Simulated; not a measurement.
Method: PBE-D3(BJ)/def2-SVP. No frequencies were computed at this level.

Input for the program:
```yaml
crystal:
  periodic: [false, false, false]
  atoms:
    - { symbol: Mo, position_ang: [0.104724, -0.03197, 0.190216] }
    - { symbol: Cl, position_ang: [-0.70837, -0.210369, 2.298559] }
    - { symbol: C, position_ang: [0.215477, -1.225719, -1.658464] }
    - { symbol: H, position_ang: [-0.505815, -1.055393, -2.454741] }
    - { symbol: H, position_ang: [0.145703, -2.291862, -1.418641] }
    - { symbol: H, position_ang: [1.205494, -1.072282, -2.112762] }
    - { symbol: C, position_ang: [-2.038664, -0.240002, -0.262849] }
    - { symbol: H, position_ang: [-2.605112, 0.529531, 0.278016] }
    - { symbol: H, position_ang: [-2.356967, -1.216399, 0.129528] }
    - { symbol: H, position_ang: [-2.353658, -0.19549, -1.301267] }
    - { symbol: C, position_ang: [-0.135861, 1.403531, -1.465495] }
    - { symbol: H, position_ang: [-0.601025, 2.294522, -1.028493] }
    - { symbol: H, position_ang: [-0.748198, 1.143662, -2.325784] }
    - { symbol: H, position_ang: [0.831093, 1.724802, -1.872746] }
    - { symbol: C, position_ang: [1.594847, -1.541093, 0.669078] }
    - { symbol: H, position_ang: [1.162134, -2.532207, 0.835956] }
    - { symbol: H, position_ang: [2.048356, -1.239093, 1.621221] }
    - { symbol: H, position_ang: [2.415153, -1.668937, -0.044513] }
    - { symbol: C, position_ang: [1.403129, 1.610617, 0.77198] }
    - { symbol: H, position_ang: [2.308423, 1.639932, 0.149858] }
    - { symbol: H, position_ang: [1.733091, 1.409989, 1.798138] }
    - { symbol: H, position_ang: [0.989059, 2.621097, 0.774504] }
basis:
  gaussian: { orbitals: def2-svp }
hamiltonian:
  xc: pbe
  dispersion: d3bj
relax:
  max_steps: 150
```

Output:

```
Functional definition: PBE
2158 factors; their error is unknown
mean field evaluation 1: about -19748.2306 eV, gradient 1.2e2 eV
mean field evaluation 2: about -19505.6652 eV, gradient 2.8e2 eV
mean field evaluation 4: about -19778.5953 eV, gradient 6.1e1 eV
mean field evaluation 8: about -19787.0689 eV, gradient 4.2e0 eV
mean field evaluation 16: about -19787.0064 eV, gradient 7.7e-2 eV
mean field -19787.00638825 eV, -727.1590726536 hartree, gradient 1.5e-5 eV, S^2 0.000000; 0 other end points of the search recorded, 0 dependent functions left out
reference -19787.00646102 eV, -727.1590753278 hartree; 38, 38 occupied and 156, 156 virtual orbitals, 2158 factors
relax step   1: F+E_penalty+E_count = -19787.72238141 eV  Δ(F+E_penalty+E_count) = +0.000e0 eV  max|allowed force component| = 1.102e0 eV/Å  Δτ_max = 0.0000 Å  (38 SCF iters, accepted)
these checks for a lower state are left out or cut short: starts, cluster_reference, orbital_swaps, neighbouring_geometries, increment
2158 factors; their error is unknown
mean field evaluation 32: about -19787.2617 eV, gradient 4.5e-3 eV
mean field -19787.26173682 eV, -727.1684565404 hartree, gradient 1.4e-5 eV, S^2 0.000000; 0 other end points of the search recorded, 0 dependent functions left out
reference -19787.26181279 eV, -727.1684593323 hartree; 38, 38 occupied and 156, 156 virtual orbitals, 2158 factors
relax step   2: F+E_penalty+E_count = -19787.99631818 eV  Δ(F+E_penalty+E_count) = -2.739e-1 eV  max|allowed force component| = 3.068e-1 eV/Å  Δτ_max = 0.1927 Å  (39 SCF iters, accepted)
these checks for a lower state are left out or cut short: starts, cluster_reference, orbital_swaps, neighbouring_geometries, increment
2158 factors; their error is unknown
mean field -19787.27655495 eV, -727.1690010966 hartree, gradient 1.4e-5 eV, S^2 0.000000; 0 other end points of the search recorded, 0 dependent functions left out
reference -19787.27663095 eV, -727.1690038895 hartree; 38, 38 occupied and 156, 156 virtual orbitals, 2158 factors
relax step   3: F+E_penalty+E_count = -19788.00945936 eV  Δ(F+E_penalty+E_count) = -1.314e-2 eV  max|allowed force component| = 1.420e-1 eV/Å  Δτ_max = 0.0915 Å  (34 SCF iters, accepted)
these checks for a lower state are left out or cut short: starts, cluster_reference, orbital_swaps, neighbouring_geometries, increment
2158 factors; their error is unknown
mean field -19787.28538355 eV, -727.1693255416 hartree, gradient 1.2e-5 eV, S^2 0.000000; 0 other end points of the search recorded, 0 dependent functions left out
reference -19787.28545956 eV, -727.1693283351 hartree; 38, 38 occupied and 156, 156 virtual orbitals, 2158 factors
relax step   4: F+E_penalty+E_count = -19788.01749333 eV  Δ(F+E_penalty+E_count) = -8.034e-3 eV  max|allowed force component| = 6.037e-2 eV/Å  Δτ_max = 0.0396 Å  (35 SCF iters, accepted)
these checks for a lower state are left out or cut short: starts, cluster_reference, orbital_swaps, neighbouring_geometries, increment
2158 factors; their error is unknown
mean field -19787.28594033 eV, -727.1693460029 hartree, gradient 1.2e-5 eV, S^2 0.000000; 0 other end points of the search recorded, 0 dependent functions left out
reference -19787.28601640 eV, -727.1693487985 hartree; 38, 38 occupied and 156, 156 virtual orbitals, 2158 factors
relax step   5: F+E_penalty+E_count = -19788.01801756 eV  Δ(F+E_penalty+E_count) = -5.242e-4 eV  max|allowed force component| = 4.055e-2 eV/Å  Δτ_max = 0.0205 Å  (35 SCF iters, accepted)
these checks for a lower state are left out or cut short: starts, cluster_reference, orbital_swaps, neighbouring_geometries, increment
2158 factors; their error is unknown
mean field -19787.28559888 eV, -727.1693334550 hartree, gradient 1.2e-5 eV, S^2 0.000000; 0 other end points of the search recorded, 0 dependent functions left out
reference -19787.28567511 eV, -727.1693362564 hartree; 38, 38 occupied and 156, 156 virtual orbitals, 2158 factors
relax step   6: F+E_penalty+E_count = -19788.01828023 eV  Δ(F+E_penalty+E_count) = -2.627e-4 eV  max|allowed force component| = 5.744e-2 eV/Å  Δτ_max = 0.0340 Å  (35 SCF iters, accepted)
these checks for a lower state are left out or cut short: starts, cluster_reference, orbital_swaps, neighbouring_geometries, increment
2158 factors; their error is unknown
mean field evaluation 64: about -19787.3970 eV, gradient 9.1e-4 eV
mean field -19787.28620662 eV, -727.1693557888 hartree, gradient 1.2e-5 eV, S^2 0.000000; 0 other end points of the search recorded, 0 dependent functions left out
reference -19787.28628281 eV, -727.1693585889 hartree; 38, 38 occupied and 156, 156 virtual orbitals, 2158 factors
relax step   7: F+E_penalty+E_count = -19788.01857135 eV  Δ(F+E_penalty+E_count) = -2.911e-4 eV  max|allowed force component| = 1.867e-2 eV/Å  Δτ_max = 0.0051 Å  (36 SCF iters, accepted)
these checks for a lower state are left out or cut short: starts, cluster_reference, orbital_swaps, neighbouring_geometries, increment
2158 factors; their error is unknown
mean field -19787.28643054 eV, -727.1693640177 hartree, gradient 1.2e-5 eV, S^2 0.000000; 0 other end points of the search recorded, 0 dependent functions left out
reference -19787.28650676 eV, -727.1693668189 hartree; 38, 38 occupied and 156, 156 virtual orbitals, 2158 factors
relax step   8: F+E_penalty+E_count = -19788.01870500 eV  Δ(F+E_penalty+E_count) = -1.337e-4 eV  max|allowed force component| = 1.089e-2 eV/Å  Δτ_max = 0.0104 Å  (36 SCF iters, accepted)
these checks for a lower state are left out or cut short: starts, cluster_reference, orbital_swaps, neighbouring_geometries, increment
2158 factors; their error is unknown
mean field -19787.28650861 eV, -727.1693668871 hartree, gradient 1.2e-5 eV, S^2 0.000000; 0 other end points of the search recorded, 0 dependent functions left out
reference -19787.28658492 eV, -727.1693696914 hartree; 38, 38 occupied and 156, 156 virtual orbitals, 2158 factors
relax step   9: F+E_penalty+E_count = -19788.01883272 eV  Δ(F+E_penalty+E_count) = -1.277e-4 eV  max|allowed force component| = 1.966e-2 eV/Å  Δτ_max = 0.0214 Å  (36 SCF iters, accepted)
these checks for a lower state are left out or cut short: starts, cluster_reference, orbital_swaps, neighbouring_geometries, increment
2158 factors; their error is unknown
mean field -19787.28646351 eV, -727.1693652294 hartree, gradient 1.2e-5 eV, S^2 0.000000; 0 other end points of the search recorded, 0 dependent functions left out
reference -19787.28653989 eV, -727.1693680363 hartree; 38, 38 occupied and 156, 156 virtual orbitals, 2158 factors
relax step  10: F+E_penalty+E_count = -19788.01890723 eV  Δ(F+E_penalty+E_count) = -7.452e-5 eV  max|allowed force component| = 1.687e-2 eV/Å  Δτ_max = 0.0149 Å  (35 SCF iters, accepted)
these checks for a lower state are left out or cut short: starts, cluster_reference, orbital_swaps, neighbouring_geometries, increment
2158 factors; their error is unknown
mean field evaluation 96: about -19787.2864 eV, gradient 1.2e-5 eV
mean field -19787.28640215 eV, -727.1693629744 hartree, gradient 1.2e-5 eV, S^2 0.000000; 0 other end points of the search recorded, 0 dependent functions left out
reference -19787.28647857 eV, -727.1693657831 hartree; 38, 38 occupied and 156, 156 virtual orbitals, 2158 factors
relax step  11: F+E_penalty+E_count = -19788.01894756 eV  Δ(F+E_penalty+E_count) = -4.033e-5 eV  max|allowed force component| = 7.220e-3 eV/Å  Δτ_max = 0.0109 Å  (36 SCF iters, accepted)
2158 factors; their error is unknown
mean field -19787.28640215 eV, -727.1693629744 hartree, gradient 4.7e-5 eV, S^2 0.000000; 1 other end points of the search recorded, 0 dependent functions left out
reference -19787.28647857 eV, -727.1693657831 hartree; 38, 38 occupied and 156, 156 virtual orbitals, 2158 factors
Total energy: -19788.01902399 eV, -727.1962863306 hartree
Atom 0 at     0.141630    -0.024477     0.228435 Å, force    -0.005296    -0.007220     0.003998 eV/Å
Atom 1 at    -0.796521    -0.177558     2.347769 Å, force     0.000838     0.000588     0.002765 eV/Å
Atom 2 at     0.209206    -1.209255    -1.604902 Å, force     0.001940     0.000553     0.001927 eV/Å
Atom 3 at    -0.530260    -0.972916    -2.389246 Å, force    -0.000565     0.001652    -0.001628 eV/Å
Atom 4 at     0.151692    -2.287180    -1.351658 Å, force     0.000492     0.001913     0.000159 eV/Å
Atom 5 at     1.228417    -0.995643    -1.998928 Å, force     0.000347     0.000188    -0.001250 eV/Å
Atom 6 at    -1.957759    -0.240542    -0.313665 Å, force     0.000769     0.004447    -0.001362 eV/Å
Atom 7 at    -2.518947     0.532969     0.248779 Å, force     0.000928    -0.000580    -0.000262 eV/Å
Atom 8 at    -2.217931    -1.242136     0.091581 Å, force     0.001428    -0.000051    -0.000347 eV/Å
Atom 9 at    -2.206712    -0.190229    -1.386587 Å, force    -0.001668    -0.000061    -0.000097 eV/Å
Atom 10 at    -0.167273     1.401545    -1.409746 Å, force     0.002024    -0.001096     0.001722 eV/Å
Atom 11 at    -0.684719     2.247218    -0.907635 Å, force     0.001010    -0.001453    -0.000267 eV/Å
Atom 12 at    -0.772733     1.062236    -2.267597 Å, force    -0.001161    -0.001333    -0.002319 eV/Å
Atom 13 at     0.817321     1.758275    -1.776379 Å, force    -0.001513    -0.000018    -0.001646 eV/Å
Atom 14 at     1.562845    -1.547629     0.633432 Å, force     0.003092     0.003538    -0.002234 eV/Å
Atom 15 at     1.069546    -2.525436     0.800987 Å, force    -0.001266    -0.000033    -0.000197 eV/Å
Atom 16 at     1.991455    -1.198568     1.599398 Å, force     0.000278    -0.000329     0.000115 eV/Å
Atom 17 at     2.372316    -1.657969    -0.113126 Å, force    -0.001425    -0.001682     0.001472 eV/Å
Atom 18 at     1.406065     1.603054     0.701250 Å, force     0.003781     0.002988    -0.002363 eV/Å
Atom 19 at     2.290014     1.530961     0.030863 Å, force    -0.004045     0.001992     0.003075 eV/Å
Atom 20 at     1.722459     1.362723     1.740019 Å, force    -0.001228    -0.000585    -0.001188 eV/Å
Atom 21 at     0.992904     2.627422     0.668256 Å, force     0.001239    -0.003420    -0.000072 eV/Å
Dipole moment:     0.294214     0.029443    -0.192262 e Å
```

Cost: about 2.1 core-minutes (a rough figure).
